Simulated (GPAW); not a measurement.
# Core-hole calculation of the O K edge in KPdO3 (Pm-3m), part 2 of 3

Aim: the near-edge shape at the O K edge of KPdO3 (Pm-3m), and what the core hole does to it.

GPAW 26.7.0; X-ray absorption from dipole matrix elements to empty bands, plane-wave PAW RPBE.

So far. Step 2 (The field without a hole): The mesh shows no gap, so the system is treated as a metal and the core electron is put at the Fermi level (neutral cell). Step 3 (Spectrum without a core hole, O atom 3): Main maxima below 24 eV (height): 0.1 eV (4.37), 2.7 eV (1.60), 11.2 eV (1.53), 14.8 eV (1.57) and 23.0 eV (0.98). A K edge sees empty p states; the first features are O p mixed into the empty d states of the Pd neighbours, and the broad ones above probably into the cations' higher empty bands.

### Step 5. Spectrum with XCH, O atom 3

The holes are 5.8 Å apart. In GPAW the data set carries the hole's charge, so charge=0 means a charged cell and charge=-1 a neutral one. The excited electron is kept in the cell, where it fills the lowest empty states and screens the hole. After the field has converged, empty bands are computed with the density fixed and the dipole matrix elements are summed.

File xas.py:

```python
import numpy as np
from ase import Atoms
from ase.parallel import parprint, paropen
from gpaw import GPAW, PW, FermiDirac, Mixer, MixerDif, setup_paths
from gpaw.test import gen
setup_paths.insert(0, '.')
gen('O', name='fch1s', xcname='RPBE', corehole=(1, 0, 1), write_xml=True)
from gpaw.mpi import world
world.barrier()

atoms = Atoms('Pd2K2O6',
    cell=[[4.070076, 0, 4.070076],
     [0, 4.070076, 4.070076],
     [0, -4.070076, 4.070076]],
    scaled_positions=[[0.5, 0.25, 0.75],
     [0.5, 0.75, 0.25],
     [0, 0, 0],
     [0, 0.5, 0.5],
     [0, 0.5, 0],
     [0, 0, 0.5],
     [0.5, 0, 0],
     [0.5, 0.5, 0.5],
     [0.5, 0, 0.5],
     [0.5, 0.5, 0]],
    pbc=True)
atoms.calc = calc = GPAW(legacy_gpaw=True, mode=PW(500, force_complex_dtype=True), xc='RPBE', setups={4: 'fch1s'},
    kpts={'size': (6, 6, 6), 'gamma': True}, occupations=FermiDirac(0.1),
    charge=-1, mixer=Mixer(0.1, 5, 50), maxiter=150,
    convergence={'density': 0.0001, 'eigenstates': 1e-6}, txt='scf.txt')
energy = atoms.get_potential_energy() + calc.get_reference_energy()
ef = calc.get_fermi_level()
out = dict(energy=energy, fermi=ef, forces=atoms.get_forces().tolist())
parprint(f'all-electron energy {energy:.4f} eV, Fermi level {ef:.4f} eV')
ev = np.array([[calc.get_eigenvalues(k, s) for k in range(len(calc.get_ibz_k_points()))] for s in range(calc.get_number_of_spins())])
out['homo'], out['lumo'], out['counts'] = ev[ev < ef].max(), ev[ev > ef].min(), sorted(set((ev < ef).sum((0, 2)).tolist()))
out['filled'] = (ev[:, 0] < ef).sum(1).tolist()

from ase.units import Ha
from gpaw.xas import dipole_matrix_elements
nb = int(calc.get_number_of_electrons() / 2) + 93
top, nb = nb, nb + 8 + nb // 12
nscf = calc.fixed_density(kpts={'size': (7, 7, 7), 'gamma': True}, nbands=nb,
    convergence={'bands': top, 'eigenstates': 5e-3}, maxiter=60, txt='nscf.txt')
cell = atoms.cell.array
ops = [cell.T @ U.T @ np.linalg.inv(cell.T) for U in nscf.wfs.kd.symmetry.op_scc]
E = np.arange(-6, 34, 0.1)
fwhm = np.interp(E, [4, 25], [0.9, 3.5])
Y, X, zero, highest = 0, 0, 1e9, 1e9
for spin in range(nscf.get_number_of_spins()):
    wfs = nscf.wfs
    mine = wfs.bd.get_slice()  # this rank's bands
    A = dipole_matrix_elements(wfs.setups[4])
    eps = np.zeros((wfs.kd.nibzkpts, nb))
    d = np.zeros((3, A.shape[1], wfs.kd.nibzkpts, nb), complex)
    for kpt in wfs.kpt_u:
        if kpt.s == spin and 4 in kpt.P_ani:
            eps[kpt.k, mine] = kpt.eps_n * Ha
            d[:, :, kpt.k, mine] = (kpt.weight * wfs.nspins / 2) ** 0.5 * np.inner(A, kpt.P_ani[4])
    world.sum(eps)
    world.sum(d)
    T = np.einsum('amkn,bmkn->abkn', d, d.conj()).real
    T = sum(np.einsum('ai,ijkn,bj->abkn', R, T, R) for R in ops) / len(ops)
    empty = eps > ef
    zero, highest = min(zero, eps[empty].min()), min(highest, eps[:, top - 1].min())
    lines = [(eps, T, empty)] if spin == 0 else lines + [(eps, T, empty)]
for eps, T, empty in lines:
    f = np.einsum('aakn->akn', T).reshape(3, -1)
    x = eps.ravel() - zero
    w = np.interp(x, E, fwhm) / 2.35482
    g = np.exp(-0.5 * ((E[:, None] - x) / w) ** 2) / (w * (2 * np.pi) ** 0.5)
    Y = Y + (f * empty.ravel()) @ g.T
    X = X + (f * ~empty.ravel()) @ g.T
out.update(E=E.round(2).tolist(), xas=Y.tolist(), xes=X.tolist(), zero=zero, valid=highest - zero, nk=len(eps), nb=nb)
for i in range(0, len(E), 10):
    parprint(f'{E[i]:7.2f}', *(f'{v:10.3e}' for v in Y[:, i]))
import json
with paropen('out.json', 'w') as f:
    json.dump(out, f)
```

Started as:

```console
OMP_NUM_THREADS=1 mpirun -n 4 gpaw python xas.py
```

Numbers of over 12 decimals in the logs are rounded to 6 here.

The log of the run:

```text
Input parameters:
  charge: -1
  convergence: {density: 0.0001,
                eigenstates: 1e-06}
  kpts: {gamma: True,
         size: (6, 6, 6)}
  maxiter: 150
  mixer: {backend: pulay,
          beta: 0.1,
          method: separate,
          nmaxold: 5,
          weight: 50}
  mode: {ecut: 500.0,
         force_complex_dtype: True,
         name: pw}
  occupations: {fixmagmom: False,
                name: fermi-dirac,
                width: 0.1}
  setups: {4: fch1s}
  xc: RPBE

Initialize ...

[... PAW data sets ...]

Reference energy: -318947.627142  # eV

Spin-paired calculation

[... convergence settings ...]
Symmetries present (total): 8
  [... symmetry matrices ...]

216 k-points: 6 x 6 x 6 Monkhorst-Pack grid + [1/12,1/12,1/12]
46 k-points in the irreducible part of the Brillouin zone
       k-points in crystal coordinates                weights
   0:     0.00000000    0.00000000    0.00000000          1/216
   1:     0.16666667    0.00000000    0.00000000          2/216
   2:     0.16666667    0.00000000    0.16666667          4/216
   3:     0.16666667    0.00000000    0.33333333          2/216
   4:     0.16666667    0.16666667    0.00000000          4/216
   5:     0.16666667    0.16666667    0.16666667          4/216
   6:     0.16666667    0.33333333    0.00000000          2/216
   7:     0.33333333   -0.33333333    0.00000000          2/216
   8:     0.33333333   -0.33333333    0.50000000          4/216
   9:     0.33333333    0.00000000   -0.33333333          2/216
          ...
  45:     0.50000000    0.50000000    0.50000000          2/216

Wave functions: Plane wave expansion
  Cutoff energy: 500.000 eV
  Number of coefficients (min, max): 3378, 3479
  Pulay-stress correction: 0.000000 eV/Ang^3 (de/decut=0.000000)
  Using FFTW library
  Wavefunction extrapolation:
    Improved wavefunction reuse through dual PAW basis

Occupation numbers: Fermi-Dirac:
  width: 0.1000  # eV

Eigensolver
   Davidson(niter=2)

Densities:
  Coarse grid: 30*30*30 grid
  Fine grid: 60*60*60 grid
  Total Charge: 0.000000

Density mixing:
  Method: separate
  Backend: pulay
  Linear mixing parameter: 0.1
  old densities: 5
  Width of damping distribution: 1.1
  Damping of long wavelength oscillations: 50

[... Hamiltonian set-up ...]
Number of atoms: 10
Number of atomic orbitals: 58
Number of bands in calculation: 57
Number of valence electrons: 87
Bands to converge: occupied

... initialized

Initializing position-dependent things.

Density initialized from atomic densities
Creating initial wave functions:
  57 bands from LCAO basis set

               Pd
              O
            Pd O
        K
          O
            O
              O
       O
        K

Atomic positions and initial magnetic moments

Positions:
   0 Pd     2.035038   -2.035038    6.105114    ( 0.0000,  0.0000,  0.0000)
   1 Pd     2.035038    2.035038    6.105114    ( 0.0000,  0.0000,  0.0000)
   2 K      0.000000    0.000000    0.000000    ( 0.0000,  0.0000,  0.0000)
   3 K      0.000000    0.000000    4.070076    ( 0.0000,  0.0000,  0.0000)
   4 O      0.000000    2.035038    2.035038    ( 0.0000,  0.0000,  0.0000)
   5 O      0.000000   -2.035038    2.035038    ( 0.0000,  0.0000,  0.0000)
   6 O      2.035038    0.000000    2.035038    ( 0.0000,  0.0000,  0.0000)
   7 O      2.035038    0.000000    6.105114    ( 0.0000,  0.0000,  0.0000)
   8 O      2.035038   -2.035038    4.070076    ( 0.0000,  0.0000,  0.0000)
   9 O      2.035038    2.035038    4.070076    ( 0.0000,  0.0000,  0.0000)

Unit cell:
           periodic     x           y           z      points  spacing
  1. axis:    yes    4.070076    0.000000    4.070076    30     0.1357
  2. axis:    yes    0.000000    4.070076    4.070076    30     0.1567
  3. axis:    yes    0.000000   -4.070076    4.070076    30     0.1567

  Lengths:   5.755957   5.755957   5.755957
  Angles:   90.000000  60.000000  60.000000

Effective grid spacing dv^(1/3) = 0.1709

iter:   1   -90.939537
iter:   2   -70.914704   -0.63  -1.01
iter:   3   -61.986317   -0.18  -1.16
iter:   4   -61.827336   -1.08  -1.39
iter:   5   -59.858896   -1.22  -1.32
iter:   6   -58.752016   -1.85  -1.40
iter:   7   -58.405691   -1.63  -1.54
iter:   8   -58.168853   -2.27  -1.61
iter:   9   -58.108790   -2.23  -2.03
iter:  10   -58.086878   -3.72  -2.23
iter:  11   -58.081435c  -4.09  -2.42
iter:  12   -58.079926c  -3.94  -2.57
iter:  13   -58.081495c  -4.23  -2.82
iter:  14   -58.079025c  -4.89  -3.01
iter:  15   -58.078982c  -5.35  -3.39
iter:  16   -58.079070c  -6.25c -3.63
iter:  17   -58.079091c  -6.53c -3.69
iter:  18   -58.079082c  -6.47c -3.91
iter:  19   -58.079061c  -6.96c -4.31c

Converged after 19 iterations.

Dipole moment: (-0.000000, -0.000000, -0.000000) |e|*Ang

Energy contributions relative to reference atoms: (reference = -318947.627142)

Kinetic:        +26.926946
Potential:      -39.107435
External:        +0.000000
XC:             -44.260283
Entropy (-ST):   -0.495636
Local:           -1.390471
SIC:             +0.000000
--------------------------
Free energy:    -58.326879
Extrapolated:   -58.079061

Showing only first 2 kpts
 Kpt  Band  Eigenvalues  Occupancy
  0    41      3.57676    1.79264
  0    42      3.65308    1.60241
  0    43      3.93188    0.39750
  0    44      3.93192    0.39735

  1    41      3.52048    1.87637
  1    42      3.65044    1.61074
  1    43      3.90283    0.49811
[...]
Fermi level: 3.79246

No gap
No difference between direct/indirect transitions

Forces in eV/Ang:
  0 Pd    2.29784    0.00000    0.00000
  1 Pd   -2.29784    0.00000    0.00000
  2 K    -0.00000    0.00000    0.00000
  3 K     0.00000    0.00000    0.00000
  4 O     0.00000    0.00000    0.00000
  5 O     0.00000   -0.00000    0.00000
  6 O    -0.00000   -0.00000    0.00000
  7 O    -0.00000    0.00000    0.00000
  8 O    -0.00000   -0.00000    0.00000
  9 O    -0.00000    0.00000    0.00000
Scalar-relativistic atomic RPBE calculation for O (Oxygen, Z=8)
Core hole in 1s state (1s occupation: 1.0)
300 radial gridpoints.
|------------------------------------------------|
|------------------------------------------------|
[... the atom generator's iteration count ...]

Energy contributions:
-------------------------
Kinetic:      +54.543610
XC:            -6.285798
Potential:   -102.930262
-------------------------
Total:        -54.672450

state      eigenvalue         ekin         rmax
-----------------------------------------------
1s^1.0 :   -21.912445    31.075270        0.126
2s^2.0 :    -1.612178     4.122582        0.796
2p^4.0 :    -1.060635     3.805794        0.687
-----------------------------------------------
(units: Bohr and Hartree)

Generating PAW setup
Kinetic energy of the core from tauc = 31.100918
Cutoffs:
rc(s)=1.300
rc(p)=1.130
rc(d)=1.170
rc(vbar)=1.300
rc(comp)=1.260
rc(nct)=1.300

Kinetic energy of the core states: 31.075270
Charge: 1.0
Core electrons: 1.0
Valence electrons: 6.0
Pseudo-core charge: 0.000186
Shape function alpha=6.299
Pseudo-electron charge 5.293378
state    eigenvalue         norm
--------------------------------
2s(2) :    -1.612178     1.066371
*s    :    -0.612178
2p(4) :    -1.060635     0.790113
*p    :    -0.060635
*d    :     0.000000
--------------------------------

Diagonalizing with gridspacing h=0.050

state   all-electron     PAW
-------------------------------
2s:      -1.612178    -1.613629
2p:      -1.060635    -1.066899
*d:                   -0.062946
*f:                   -0.013567
-------------------------------
all-electron energy -319005.7062 eV, Fermi level 3.7925 eV
[...]
31.00  4.869e-05  6.086e-05  6.086e-05
  32.00  5.876e-05  6.522e-05  6.522e-05
  33.00  6.971e-05  6.515e-05  6.515e-05
```

It took 2.1 min on 4 MPI ranks of Intel Xeon Platinum 8488C (Sapphire Rapids), shared host; peak memory 0.56 GiB.

The O K spectrum, O atom 3, excited-electron core hole (neutral cell) (energy from the lowest empty level; intensity scaled to a mean of 1 over the first 20 eV):

```tsv
E (eV)	intensity
-2.0	0.00
-1.5	0.00
-1.0	0.01
-0.5	0.20
0.0	0.92
0.5	1.51
1.0	1.14
1.5	0.74
2.0	1.02
2.5	1.21
3.0	1.29
3.5	0.81
4.0	0.18
4.5	0.01
5.0	0.00
5.5	0.00
6.0	0.01
6.5	0.04
7.0	0.11
7.5	0.24
8.0	0.48
8.5	0.91
9.0	1.48
9.5	1.91
10.0	2.04
10.5	1.94
11.0	1.77
11.5	1.61
12.0	1.54
12.5	1.60
13.0	1.75
13.5	1.88
14.0	1.87
14.5	1.74
15.0	1.57
15.5	1.39
16.0	1.17
16.5	0.92
17.0	0.69
17.5	0.53
18.0	0.46
18.5	0.46
19.0	0.50
19.5	0.58
20.0	0.70
20.5	0.83
21.0	0.98
21.5	1.12
22.0	1.23
22.5	1.27
23.0	1.24
23.5	1.13
24.0	0.97
24.5	0.79
25.0	0.63
25.5	0.50
26.0	0.42
26.5	0.40
27.0	0.42
27.5	0.48
28.0	0.57
28.5	0.66
29.0	0.77
29.5	0.88
30.0	0.98
30.5	1.07
31.0	1.16
31.5	1.23
32.0	1.29
```

Main maxima below 24 eV (height): 0.6 eV (1.52), 2.9 eV (1.30), 10.0 eV (2.04), 13.7 eV (1.89) and 22.5 eV (1.27). 

The total-energy difference is 535.92 eV. One term is added: -8.91 eV, since the hole is spin-paired here and a spin-polarised one costs that much less in the free atom (computed apart). The photon energy is then 527.01 eV. The functional leaves an error of a few eV in such absolute values.

### Step 6. Cell without a hole, the energy reference

The cell changes for the next run, so it gets a reference energy of its own.

File scf.py:

```python
import numpy as np
from ase import Atoms
from ase.parallel import parprint, paropen
from gpaw import GPAW, PW, FermiDirac, Mixer, MixerDif, setup_paths
from gpaw.test import gen
setup_paths.insert(0, '.')
gen('O', name='nch1s', xcname='RPBE', corehole=(1, 0, 0), write_xml=True)
from gpaw.mpi import world
world.barrier()

atoms = Atoms('PdKO3',
    cell=[[4.070076, 0, 0],
     [0, 4.070076, 0],
     [0, 0, 4.070076]],
    scaled_positions=[[0.5, 0.5, 0.5],
     [0, 0, 0],
     [0, 0.5, 0.5],
     [0.5, 0, 0.5],
     [0.5, 0.5, 0]],
    pbc=True)
atoms.calc = calc = GPAW(legacy_gpaw=True, mode=PW(500, force_complex_dtype=True), xc='RPBE', setups={2: 'nch1s'},
    kpts={'size': (6, 6, 6), 'gamma': True}, occupations=FermiDirac(0.1),
    charge=0, mixer=Mixer(0.1, 5, 50), maxiter=150,
    convergence={'density': 0.0001, 'eigenstates': 1e-6}, txt='scf.txt')
energy = atoms.get_potential_energy() + calc.get_reference_energy()
ef = calc.get_fermi_level()
out = dict(energy=energy, fermi=ef, forces=atoms.get_forces().tolist())
parprint(f'all-electron energy {energy:.4f} eV, Fermi level {ef:.4f} eV')
ev = np.array([[calc.get_eigenvalues(k, s) for k in range(len(calc.get_ibz_k_points()))] for s in range(calc.get_number_of_spins())])
out['homo'], out['lumo'], out['counts'] = ev[ev < ef].max(), ev[ev > ef].min(), sorted(set((ev < ef).sum((0, 2)).tolist()))
out['filled'] = (ev[:, 0] < ef).sum(1).tolist()
import json
with paropen('out.json', 'w') as f:
    json.dump(out, f)
```

Started as:

```console
OMP_NUM_THREADS=1 mpirun -n 4 gpaw python scf.py
```

The log of the run:

```text
Input parameters:
  convergence: {density: 0.0001,
                eigenstates: 1e-06}
  kpts: {gamma: True,
         size: (6, 6, 6)}
  maxiter: 150
  mixer: {backend: pulay,
          beta: 0.1,
          method: separate,
          nmaxold: 5,
          weight: 50}
  mode: {ecut: 500.0,
         force_complex_dtype: True,
         name: pw}
  occupations: {fixmagmom: False,
                name: fermi-dirac,
[...]
2s(2) :    -0.883499     1.082694
*s    :     0.116501
2p(4) :    -0.330146     0.880085
*p    :     0.669854
*d    :     0.000000
--------------------------------

Diagonalizing with gridspacing h=0.050

state   all-electron     PAW
-------------------------------
2s:      -0.883499    -0.884611
2p:      -0.330146    -0.333898
*d:                    0.049600
*f:                    0.077138
-------------------------------
all-electron energy -159770.8596 eV, Fermi level 3.6705 eV
[key lines of the parts left out:]
Converged after 15 iterations.
Dipole moment: (-0.000000, -0.000000, -0.000000) |e|*Ang
Free energy:    -19.548867
Fermi level: 3.67046
```

Elapsed: 11 s, on 4 MPI ranks; peak memory 0.2 GiB.

(Part 2 of 3 ends here.)

[Banner, clock and machine lines of the logs are left out without a mark of their own.]

[Logs are printed without paths, hosts, clocks, repeated set-up lines and the standing remarks that a program may print on its own settings, such as how far it seeks lower states.]

[Hosts, paths, dates, database ids (printed as entryN), source tags and the programs' standing remarks are cut or masked in the printed files.]

[Lists of maxima count a maximum above −3 eV only where it reaches 4 % of the highest in the window and stands out from its surroundings by 2 % of it (1.5 % where it reaches 55 %); shoulders and weaker maxima are passed over, and of the rest the first, up to two pre-edge ones and the few strongest are named.]
